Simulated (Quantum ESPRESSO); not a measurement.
# Ni2H: spin-resolved density of states

Where do the states of the two spins of Ni2H lie?

Program: Quantum ESPRESSO 7.5. Level of theory: PBE; plane waves with GBRV 1.5 PBE potentials, no spin-orbit coupling. Results are calculated unless marked as measured.

## (1) Starting point

The structure is trigonal, space group P3m1 (No. 156). Conventional cell: a = 2.660 Å, b = 2.660 Å, c = 4.330 Å, α = 90.00°, β = 90.00°, γ = 120.00°. Nearest to Ni lie 3 H at 1.82 Å. Nearest to H lie 6 Ni at 1.82 Å. Farther neighbours are not listed.

The cell comes from the Crystallography Open Database.

## (2) The magnetic state

This state came out lowest in a comparison of starts that is told elsewhere.

File pw.in:

```
&CONTROL
  calculation = 'scf'
  prefix = 'pwscf'
  outdir = './tmp'
  pseudo_dir = './pseudo'
  disk_io = 'low'
/
&SYSTEM
  ibrav = 0
  celldm(1) = 8
  nat = 3
  ntyp = 2
  ecutwfc = 40
  ecutrho = 280
  nbnd = 31
  occupations = 'smearing'
  smearing = 'fd'
  degauss = 0.00367493
  nspin = 2
  starting_magnetization(1) = 0.0556
  starting_magnetization(2) = 0
/
&ELECTRONS
  conv_thr = 6d-09
  electron_maxstep = 150
  mixing_beta = 0.3
/
ATOMIC_SPECIES
Ni     58.6934 ni_pbe_v1.4.uspp.F.UPF
H       1.0080 h_pbe_v1.4.uspp.F.UPF
CELL_PARAMETERS alat
   0.6283341845827    0.0000000000000    0.0000000000000
  -0.3141670922796    0.5441533659086    0.0000000000000
   0.0000000000000    0.0000000000000    1.0228142649537
ATOMIC_POSITIONS crystal
Ni      0.6666666667    0.3333333333    0.8030000000
Ni      0.3333333333    0.6666666667    0.2540000000
H       0.0000000000    0.0000000000    0.0270000000
K_POINTS automatic
12 12 6 0 0 0
```

On the command line:

```sh
$ OMP_NUM_THREADS=1 mpirun -n 2 pw.x -nk 2 -in pw.in > pw.out
```

The log of the run:

```text
Program PWSCF v.7.5 starts

     Message from routine setup:
     using ibrav=0 with symmetry is DISCOURAGED, use correct ibrav instead

     K-points division:     npool     =       2
     Subspace diagonalization in iterative solution of the eigenvalue problem:

     bravais-lattice index     =            0
     lattice parameter (alat)  =       8.0000  a.u.
     unit-cell volume          =     179.0518 (a.u.)^3
     number of atoms/cell      =            3
     number of atomic types    =            2
     number of electrons       =        37.00
     number of Kohn-Sham states=           31
     kinetic-energy cutoff     =      40.0000  Ry
     charge density cutoff     =     280.0000  Ry
     scf convergence threshold =      6.0E-09
     mixing beta               =       0.3000
     number of iterations used =            8  plain     mixing
     Exchange-correlation=  SLA  PW   PBX  PBC
                           (   1   4   3   4   0   0   0)

     celldm(1)=   8.000000  celldm(2)=   0.000000  celldm(3)=   0.000000
     celldm(4)=   0.000000  celldm(5)=   0.000000  celldm(6)=   0.000000

     crystal axes: (cart. coord. in units of alat)
               a(1) = (   0.628334   0.000000   0.000000 )
               a(2) = (  -0.314167   0.544153   0.000000 )
               a(3) = (   0.000000   0.000000   1.022814 )

     reciprocal axes: (cart. coord. in units 2 pi/alat)
               b(1) = (  1.591510  0.918859 -0.000000 )
               b(2) = (  0.000000  1.837717  0.000000 )
               b(3) = (  0.000000 -0.000000  0.977695 )

     PseudoPot. # 1 for Ni read from file:
     ni_pbe_v1.4.uspp.F.UPF
     Pseudo is Ultrasoft + core correction, Zval = 18.0

     PseudoPot. # 2 for H  read from file:
     h_pbe_v1.4.uspp.F.UPF
     Pseudo is Ultrasoft, Zval =  1.0

     atomic species   valence    mass     pseudopotential
     Ni               18.00    58.69340     Ni( 1.00)
     H                 1.00     1.00800     H ( 1.00)

     Starting magnetic structure
     atomic species   magnetization
     Ni              0.056
     H               0.000

      6 Sym. Ops. (no inversion) found

   Cartesian axes

     site n.     atom                  positions (alat units)
         1        Ni     tau(   1) = (   0.3141671   0.1813845   0.8213199  )
         2        Ni     tau(   2) = (  -0.0000000   0.3627689   0.2597948  )
         3        H      tau(   3) = (   0.0000000   0.0000000   0.0276160  )

     number of k points=   100  Fermi-Dirac smearing, width (Ry)=  0.0037

     Number of k-points >= 100: set verbosity='high' to print them.

     Dense  grid:    14269 G-vectors     FFT dimensions: (  27,  27,  45)

     Smooth grid:     6111 G-vectors     FFT dimensions: (  24,  24,  36)

     Check: negative core charge=   -0.000018
     Generating pointlists ...
     new r_m :   0.1770 (alat units)  1.4159 (a.u.) for type    1
     new r_m :   0.1770 (alat units)  1.4159 (a.u.) for type    2

     Initial potential from superposition of free atoms

     starting charge      33.0000, renormalised to      37.0000
     Starting wfcs are   27 randomized atomic wfcs +    4 random wfcs

     Self-consistent Calculation

     iteration #  1     ecut=    40.00 Ry     beta= 0.30
     Davidson diagonalization with overlap
     ethr =  1.00E-02,  avg # of iterations =  6.3

     total energy              =    -670.04595272 Ry
     estimated scf accuracy    <      76.47025439 Ry

     total magnetization       =     0.27 Bohr mag/cell
     absolute magnetization    =     0.33 Bohr mag/cell

     iteration #  2     ecut=    40.00 Ry     beta= 0.30
     Davidson diagonalization with overlap
     ethr =  1.00E-02,  avg # of iterations =  3.0

     total energy              =    -686.33759256 Ry
     estimated scf accuracy    <       8.36498928 Ry

     total magnetization       =     0.07 Bohr mag/cell
     absolute magnetization    =     0.20 Bohr mag/cell

     [... further iterations left out ...]

     iteration # 14     ecut=    40.00 Ry     beta= 0.30
     Davidson diagonalization with overlap
     ethr =  2.57E-10,  avg # of iterations =  2.0

     total energy              =    -687.69575454 Ry
     estimated scf accuracy    <       0.00000011 Ry

     total magnetization       =     0.57 Bohr mag/cell
     absolute magnetization    =     0.65 Bohr mag/cell

     iteration # 15     ecut=    40.00 Ry     beta= 0.30
     Davidson diagonalization with overlap
     ethr =  2.57E-10,  avg # of iterations =  1.0

     Magnetic moment per site  (integrated on atomic sphere of radius R)
     atom   1 (R=0.177)  charge= 15.0290  magn=  0.2856
     atom   2 (R=0.177)  charge= 15.0308  magn=  0.2965
     atom   3 (R=0.177)  charge=  1.1261  magn= -0.0064

     End of self-consistent calculation

     Number of k-points >= 100: set verbosity='high' to print the bands.

     the Fermi energy is    14.6599 ev

!    total energy              =    -687.69575455 Ry
     estimated scf accuracy    <          5.0E-09 Ry
     smearing contrib. (-TS)   =      -0.00289787 Ry
     internal energy E=F+TS    =    -687.69285668 Ry

     The total energy is F=E-TS. E is the sum of the following terms:
     one-electron contribution =    -433.05935691 Ry
     hartree contribution      =     236.69189056 Ry
     xc contribution           =     -71.84888696 Ry
     ewald contribution        =    -419.47650338 Ry

     total magnetization       =     0.57 Bohr mag/cell
     absolute magnetization    =     0.65 Bohr mag/cell

     convergence has been achieved in  15 iterations

=------------------------------------------------------------------------------=
   JOB DONE.
=------------------------------------------------------------------------------=
```

Wall time 62 s (2 MPI ranks of Arm Neoverse V1, shared host); peak memory 0.22 GiB; 2 min of CPU time.

Spin moment in the atom's sphere by atom:

```tsv
atom	spin moment in the atom's sphere (μB)
Ni1	0.286
Ni2	0.296
H3	-0.006
```

Numbers from this step:

```yaml
smearing_term_ts: 0.03943 eV
magnetization: 0.565 μB
absolute_magnetization: 0.653 μB
final_state: ferromagnetic
```

## (3) Projected density of states

File projwfc.in:

```
&PROJWFC
  prefix = 'pwscf'
  outdir = './tmp'
  filpdos = 'pdos'
  ngauss = 0
  degauss = 0.01
  DeltaE = 0.05
  Emin = 5.66
  Emax = 19.66
/
```

On the command line:

```sh
$ OMP_NUM_THREADS=1 mpirun -n 2 projwfc.x -nk 2 -in projwfc.in > projwfc.out
```

The log of the run:

```text
[banner, memory and clock lines left out]
Program PROJWFC v.7.5 starts

     [... lines left out ...]
     IMPORTANT: XC functional enforced from input :
     Exchange-correlation= PBE
                           (   1   4   3   4   0   0   0)
     Any further DFT definition will be discarded
     Please, verify this is what you really want

     G-vector sticks info

     Check: negative core charge=   -0.000018

     Gaussian broadening (read from input): ngauss,degauss=   0    0.010000

     Calling projwave ....

  Problem Sizes
  natomwfc =           27
  nbnd     =           31
  nkstot   =          200
  npwx     =          780
  nkb      =           38

     Atomic states used for projection
     (read from pseudopotential files):

     state #   1: atom   1 (Ni ), wfc  1 (l=0 m= 1)
     state #   2: atom   1 (Ni ), wfc  2 (l=1 m= 1)
     state #   3: atom   1 (Ni ), wfc  2 (l=1 m= 2)
     state #   4: atom   1 (Ni ), wfc  2 (l=1 m= 3)
     state #   5: atom   1 (Ni ), wfc  3 (l=2 m= 1)
     state #   6: atom   1 (Ni ), wfc  3 (l=2 m= 2)
     state #   7: atom   1 (Ni ), wfc  3 (l=2 m= 3)
     state #   8: atom   1 (Ni ), wfc  3 (l=2 m= 4)
     state #   9: atom   1 (Ni ), wfc  3 (l=2 m= 5)
     state #  10: atom   1 (Ni ), wfc  4 (l=0 m= 1)
     state #  11: atom   1 (Ni ), wfc  5 (l=1 m= 1)
     state #  12: atom   1 (Ni ), wfc  5 (l=1 m= 2)
     state #  13: atom   1 (Ni ), wfc  5 (l=1 m= 3)
     state #  14: atom   2 (Ni ), wfc  1 (l=0 m= 1)
     state #  15: atom   2 (Ni ), wfc  2 (l=1 m= 1)
     state #  16: atom   2 (Ni ), wfc  2 (l=1 m= 2)
     state #  17: atom   2 (Ni ), wfc  2 (l=1 m= 3)
     state #  18: atom   2 (Ni ), wfc  3 (l=2 m= 1)
     state #  19: atom   2 (Ni ), wfc  3 (l=2 m= 2)
     state #  20: atom   2 (Ni ), wfc  3 (l=2 m= 3)
     state #  21: atom   2 (Ni ), wfc  3 (l=2 m= 4)
     state #  22: atom   2 (Ni ), wfc  3 (l=2 m= 5)
     state #  23: atom   2 (Ni ), wfc  4 (l=0 m= 1)
     state #  24: atom   2 (Ni ), wfc  5 (l=1 m= 1)
     state #  25: atom   2 (Ni ), wfc  5 (l=1 m= 2)
     state #  26: atom   2 (Ni ), wfc  5 (l=1 m= 3)
     state #  27: atom   3 (H  ), wfc  1 (l=0 m= 1)

 [... projections of the bands left out ...]

Lowdin Charges:

     Atom #   1: total charge =  18.0554, s =  2.4285, p =  7.0417, d =  8.5853,
                 spin up      =   9.1686, s =  1.2120,
                 spin up      =   9.1686, p =  3.5118, pz=  1.1735, px=  1.1692, py=  1.1692,
                 spin up      =   9.1686, d =  4.4448, dz2=  0.8887, dxz=  0.8933, dyz=  0.8933, dx2-y2=  0.8847, dxy=  0.8847,
                 spin down    =   8.8868, s =  1.2164,
                 spin down    =   8.8868, p =  3.5299, pz=  1.1799, px=  1.1750, py=  1.1750,
                 spin down    =   8.8868, d =  4.1405, dz2=  0.8274, dxz=  0.8259, dyz=  0.8259, dx2-y2=  0.8306, dxy=  0.8306,
                 polarization =   0.2818, s = -0.0044, p = -0.0181, d =  0.3043,
     Atom #   2: total charge =  18.0526, s =  2.4292, p =  7.0392, d =  8.5842,
                 spin up      =   9.1729, s =  1.2124,
                 spin up      =   9.1729, p =  3.5104, pz=  1.1733, px=  1.1686, py=  1.1686,
                 spin up      =   9.1729, d =  4.4501, dz2=  0.8893, dxz=  0.8940, dyz=  0.8940, dx2-y2=  0.8863, dxy=  0.8863,
                 spin down    =   8.8797, s =  1.2168,
                 spin down    =   8.8797, p =  3.5288, pz=  1.1795, px=  1.1746, py=  1.1746,
                 spin down    =   8.8797, d =  4.1341, dz2=  0.8260, dxz=  0.8255, dyz=  0.8255, dx2-y2=  0.8286, dxy=  0.8286,
                 polarization =   0.2932, s = -0.0044, p = -0.0183, d =  0.3160,
     Atom #   3: total charge =   0.8021, s =  0.8021, p =  0.0000, d =  0.0000,
                 spin up      =   0.3993, s =  0.3993,
                 spin up      =   0.3993, p =  0.0000, pz=  0.0000, px=  0.0000, py=  0.0000,
                 spin up      =   0.3993, d =  0.0000, dz2=  0.0000, dxz=  0.0000, dyz=  0.0000, dx2-y2=  0.0000, dxy=  0.0000,
                 spin down    =   0.4028, s =  0.4028,
                 spin down    =   0.4028, p =  0.0000, pz=  0.0000, px=  0.0000, py=  0.0000,
                 spin down    =   0.4028, d =  0.0000, dz2=  0.0000, dxz=  0.0000, dyz=  0.0000, dx2-y2=  0.0000, dxy=  0.0000,
                 polarization =  -0.0034, s = -0.0034, p =  0.0000, d =  0.0000,
     Spilling Parameter:   0.0024
```

Elapsed: 1.9 s, on 2 MPI ranks; peak memory 0.06 GiB.

The density of states has structure finer than the step of the table below, so its rows give means over 1 eV, whole bins alone (the curve runs from -9.00 to 5.05 eV). Peaks (eV: height): up -7.3: 0.895, -3.0: 2.34, -1.7: 4.99, -0.4: 5.39; down -7.3: 0.896, -2.7: 2.24, -1.4: 4.73, -0.1: 5.18; Ni1 d up -3.0: 1, -1.7: 2.32, -0.4: 2.67; Ni1 d down -2.7: 0.951, -1.4: 2.19, -0.1: 2.55.

Gaussian broadening of 0.136 eV on the SCF mesh. The density of states by energy, zero at the Fermi level; means over each step; values in states/eV/cell:

```tsv
energy (eV)	up	down	Ni1 d up	Ni1 d down
-8	0.276	0.266	0.0236	0.0211
-7	0.369	0.379	0.0545	0.0531
-6	0.00688	0.00671	3.5e-4	3.0e-4
-5	0.0756	0.0698	0.00718	0.00538
-4	0.691	0.539	0.203	0.144
-3	1.54	1.36	0.633	0.535
-2	3.49	2.57	1.59	1.14
-1	2.66	2.72	1.28	1.27
0	1.60	2.63	0.755	1.28
1	0.366	0.456	0.112	0.163
2	0.279	0.298	0.0597	0.0752
3	0.207	0.238	0.0348	0.0453
4	0.207	0.178	0.0307	0.0284
```

## (4) What came out

```json
{"state": "ferromagnetic", "largest moment in a sphere": "0.297 μB"}
```

In words: Distinct peaks of the density of states (up) stand at -7.30, -3.00, -1.75 and -0.45 eV; the one at -0.450 eV is strongest. These are Kohn–Sham states without spin–orbit coupling, on the mesh of the self-consistent run.

[Logs and program files are shortened in this print: banners, set-up blocks, solver, clock and traceback lines can be left out without a mark of their own.]

[Logs are printed without paths, hosts, clocks, repeated set-up lines and the standing remarks that a program may print on its own settings, such as how far it seeks lower states.]

[Hosts, paths, dates, database ids (printed as entryN), source tags and the programs' standing remarks are cut or masked in the printed files.]

[Where a cell is said to come from a database of computed structures, the database is the Materials Project.]
